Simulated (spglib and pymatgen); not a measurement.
## CeCuSb2 in P4/nmm

Space group P4/nmm, origin choice 1 (No. 129); a = 4.382 Å, b = 4.382 Å, c = 10.104 Å, α = 90.00°, β = 90.00°, γ = 90.00°

```csv
atom,site,symmetry,x,y,z
Ce,2c,4mm,0.5000,0.0000,0.2496
Cu,2a,-4m2,0.0000,0.0000,0.0000
Sb,2c,4mm,0.0000,0.5000,0.1486
Sb,2b,-4m2,0.5000,0.5000,0.5000
```

Q: How many optical modes are there at Γ, of which symmetry, and which show in IR and Raman spectra?

A: Point group 4/mmm, 8 atoms in the primitive cell, 24 modes. Γ = 2A1g + 2B1g + 4Eg + 4A2u + 4Eu. Acoustic: A2u + Eu. IR active: 3A2u + 3Eu. Raman active: 2A1g + 2B1g + 4Eg. Silent: none. (Labels as in phonopy's character tables, standard setting.)

The structure is the DFT-relaxed one (GGA, GGA+U or r2SCAN) of Materials Project entry mp-672238. Worked out with spglib and pymatgen to 0.01 Å.
